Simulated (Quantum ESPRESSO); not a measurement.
Habitual settings against a tight run: B₂Ru (P1, 6 atoms in the cell)

Self-consistent single point.

```
CELL_PARAMETERS angstrom
      2.86718     0.00000     0.00000
      0.00000     4.65162     0.00000
      0.00000     0.00000     4.03964
ATOMIC_POSITIONS crystal
  B  0.00143 0.80644 0.36139
  B  0.99640 0.19611 0.35777
  B  0.50123 0.69226 0.64911
  B  0.50943 0.30337 0.63364
  Ru 0.99796 0.00069 0.83948
  Ru 0.49355 0.50114 0.15862
```

Method of the run: LDA (PZ), GBRV 1.5 ultrasoft (LDA) pseudopotentials (plane waves; Quantum ESPRESSO).

Base settings: ecutwfc = 40 Ry; ecutrho = 320 Ry; occupations = smearing; smearing = fd; degauss = 0.0073499 Ry; potentials = {B: b_lda_v1.4.uspp.F.UPF, Ru: ru_lda_v1.2.uspp.F.UPF}; K_POINTS = automatic 9 6 6 0 0 0; conv_thr = 1e-10 Ry; mixing_beta = 0.3.

Tight run (finer mesh or higher cutoff; not a proven limit): ecutwfc: 40 Ry → 56 Ry; ecutrho: 320 Ry → 448 Ry; conv_thr: 1e-10 Ry → 7.3e-11 Ry; K_POINTS: automatic 9 6 6 0 0 0 → automatic 13 9 9 0 0 0. It gave Fermi level (on the code's own zero) 17.44 eV; pressure -8.25 GPa; largest force (vector length) 0.834 eV/Å.

Quick runs, as changes from the base:
- A: the base itself
- B: ecutwfc: 40 Ry → 28 Ry; ecutrho: 320 Ry → 224 Ry; K_POINTS: automatic 9 6 6 0 0 0 → automatic 8 8 8 0 0 0
- C: ecutwfc: 40 Ry → 24 Ry; ecutrho: 320 Ry → 192 Ry; smearing: fd → mp; degauss: 0.0073499 Ry → 0.0099958 Ry; K_POINTS: automatic 9 6 6 0 0 0 → automatic 1 1 1 0 0 0
- D: ecutwfc: 40 Ry → 20 Ry; ecutrho: 320 Ry → 160 Ry; degauss: 0.0073499 Ry → 0.0147 Ry; conv_thr: 1e-10 Ry → 7.3e-05 Ry; K_POINTS: automatic 9 6 6 0 0 0 → automatic 8 8 8 0 0 0
- E: ecutwfc: 40 Ry → 24 Ry; ecutrho: 320 Ry → 192 Ry; K_POINTS: automatic 9 6 6 0 0 0 → automatic 6 6 6 0 0 0
- F: K_POINTS: automatic 9 6 6 0 0 0 → automatic 4 4 4 0 0 0

Energies are extrapolated to zero smearing width, which holds to low order in the width alone (under cold and Methfessel-Paxton smearing the free energy itself is taken).

Dashes: time of C, D, F, under 30 s; pressure of D, not trusted under this conv_thr with d or f elements.

The count of work is k-points × plane waves × bands × iterations; it is no time. Core times come from one kind of shared machine and are given to one figure; runs under 30 s give none.

The starting cell comes from a database of computed structures (which also holds hypothetical and non-ambient phases and stackings), without a prior relaxation at this level. Its atoms were displaced at random from the sites of space group no. 59. Spin polarisation is off. In the base run, with a pressure of about -8 GPa the cell is away from its equilibrium volume at this level.

```csv
run,energy less tight (meV/atom),pressure less tight (GPa),largest miss in a force vector (eV/Å),count of work / tight,core time / tight (rough)
A,3.6,0.12,0.014,0.19,0.2
B,116.3,-16.63,0.054,0.18,0.2
C,1362.6,-63.44,3.164,0.00051,–
D,2688.3,–,0.250,0.062,–
E,627.0,-67.26,0.315,0.056,0.06
F,-0.9,-0.24,0.098,0.042,–
```

Among the runs at the tight run's level, the energy misses run from 0.9 to 2688.3 meV/atom.
